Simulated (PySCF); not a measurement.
Gas-phase reaction: 3 (CH3)2S = 3 CH3SH + 3 H + C3H3 (propargyl)

Method: PySCF energies plus ideal-gas RRHO corrections (1 bar). † marks an energy on the PBE0/def2-TZVP geometry and frequencies; other levels use their own. MP2 and CCSD(T) freeze the core. 6-31G* has spherical d functions here. Open shells (unrestricted): H (multiplicity 2), C3H3 (propargyl) (multiplicity 2); the rest are closed-shell singlets. B3LYP is the form with VWN-RPA correlation. MP2 isn't extrapolated to the basis-set limit; its ΔH°(298 K) is 1012.5 kJ in def2-SVP and 1059.8 kJ in def2-TZVPP. CCSD(T) isn't extrapolated to the basis-set limit; its ΔH°(298 K) is 996.0 kJ in def2-SVP and 1038.2 kJ in def2-TZVPP. The harmonic model lacks anharmonicity and excited electronic states, which grow with temperature; levels with a mode under 35 cm⁻¹ are left out. Internal rotation in (CH3)2S, CH3SH is treated as a harmonic vibration of one conformer, which makes the entropy rough. Warning, large T1 diagnostic: C3H3 (propargyl) (CCSD(T)/def2-TZVPP†). Warning, spin contamination: C3H3 (propargyl) (CCSD(T)/def2-TZVPP†, HF/def2-TZVP†, MP2/def2-SVP†).

ΔH° and ΔS° at 298 K: B3LYP/6-31G* 1062 kJ, 508 J/K; BLYP/def2-TZVP† 973 kJ, 508 J/K; CCSD(T)/def2-TZVPP† 1038 kJ, 508 J/K; HF/def2-TZVP† 798 kJ, 508 J/K; M06-2X/def2-TZVP† 1052 kJ, 508 J/K; MP2/def2-SVP† 1013 kJ, 508 J/K.

**Question.** With the heat capacities included, give log10 K (1 bar) at 500, 1000, 1800, 2000, 2500 K from B3LYP/6-31G*, BLYP/def2-TZVP†, CCSD(T)/def2-TZVPP†, HF/def2-TZVP†, M06-2X/def2-TZVP†, MP2/def2-SVP†.

**Answer.** 
```csv
T (K),B3LYP/6-31G*,BLYP/def2-TZVP†,CCSD(T)/def2-TZVPP†,HF/def2-TZVP†,M06-2X/def2-TZVP†,MP2/def2-SVP†
500,-84.1,-74.8,-81.6,-56.5,-83.0,-78.9
1000,-27.7,-23.1,-26.5,-14.0,-27.2,-25.2
1800,-2.6,0.0,-1.9,5.1,-2.3,-1.2
2000,0.6,2.8,1.2,7.4,0.8,1.8
2500,6.2,8.0,6.6,11.6,6.3,7.2
```
